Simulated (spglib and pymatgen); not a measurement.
Total pair distribution g(r) of the ideal crystal, all pairs weighted alike, broadened by a Gaussian of σ = 0.08 Å:

```json
[
 {"r (Å)": "1.8", "g(r)": "0.00"},
 {"r (Å)": "1.9", "g(r)": "0.13"},
 {"r (Å)": "2.0", "g(r)": "0.93"},
 {"r (Å)": "2.1", "g(r)": "1.90"},
 {"r (Å)": "2.2", "g(r)": "1.67"},
 {"r (Å)": "2.3", "g(r)": "2.06"},
 {"r (Å)": "2.4", "g(r)": "2.76"},
 {"r (Å)": "2.5", "g(r)": "2.24"},
 {"r (Å)": "2.6", "g(r)": "2.41"},
 {"r (Å)": "2.7", "g(r)": "1.13"},
 {"r (Å)": "2.8", "g(r)": "0.45"},
 {"r (Å)": "2.9", "g(r)": "0.30"},
 {"r (Å)": "3.0", "g(r)": "0.31"},
 {"r (Å)": "3.1", "g(r)": "0.22"},
 {"r (Å)": "3.2", "g(r)": "0.76"},
 {"r (Å)": "3.3", "g(r)": "1.20"},
 {"r (Å)": "3.4", "g(r)": "0.60"},
 {"r (Å)": "3.5", "g(r)": "0.51"},
 {"r (Å)": "3.6", "g(r)": "0.60"},
 {"r (Å)": "3.7", "g(r)": "0.82"},
 {"r (Å)": "3.8", "g(r)": "1.25"},
 {"r (Å)": "3.9", "g(r)": "1.41"},
 {"r (Å)": "4.0", "g(r)": "1.40"},
 {"r (Å)": "4.1", "g(r)": "1.12"},
 {"r (Å)": "4.2", "g(r)": "1.17"},
 {"r (Å)": "4.3", "g(r)": "0.93"},
 {"r (Å)": "4.4", "g(r)": "0.88"},
 {"r (Å)": "4.5", "g(r)": "0.82"},
 {"r (Å)": "4.6", "g(r)": "1.15"},
 {"r (Å)": "4.7", "g(r)": "1.18"},
 {"r (Å)": "4.8", "g(r)": "0.89"},
 {"r (Å)": "4.9", "g(r)": "0.81"},
 {"r (Å)": "5.0", "g(r)": "1.08"},
 {"r (Å)": "5.1", "g(r)": "1.26"},
 {"r (Å)": "5.2", "g(r)": "1.42"},
 {"r (Å)": "5.3", "g(r)": "1.23"},
 {"r (Å)": "5.4", "g(r)": "0.77"},
 {"r (Å)": "5.5", "g(r)": "0.96"},
 {"r (Å)": "5.6", "g(r)": "1.12"},
 {"r (Å)": "5.7", "g(r)": "0.86"},
 {"r (Å)": "5.8", "g(r)": "0.77"},
 {"r (Å)": "5.9", "g(r)": "0.66"},
 {"r (Å)": "6.0", "g(r)": "0.68"}
]
```

Question: Which structure gives this pair distribution?
A) Nd(CoB)2, I4/mmm (No. 139), a = b = 3.5668 Å, c = 9.9318 Å, α = β = γ = 90.00°
B) CoReB, Pnma (No. 62), a = 5.6266 Å, b = 3.2916 Å, c = 6.5077 Å, α = β = γ = 90.00°
C) La(CoB)2, I4/mmm (No. 139), a = b = 3.5845 Å, c = 10.2479 Å, α = β = γ = 90.00°
D) Y(CoB)2, I4/mmm (No. 139), a = b = 3.5344 Å, c = 9.4117 Å, α = β = γ = 90.00°

Answer: B, CoReB, Pnma (No. 62), a = 5.6266 Å, b = 3.2916 Å, c = 6.5077 Å, α = β = γ = 90.00°

Other candidates: La(CoB)2, DFT-relaxed, Materials Project mp-2967; Nd(CoB)2, DFT-relaxed, Materials Project mp-5553; Y(CoB)2, DFT-relaxed, Materials Project mp-3515.

The structure is the DFT-relaxed one (GGA, GGA+U or r2SCAN) of Materials Project entry mp-21464. Worked out with spglib and pymatgen to 0.01 Å.
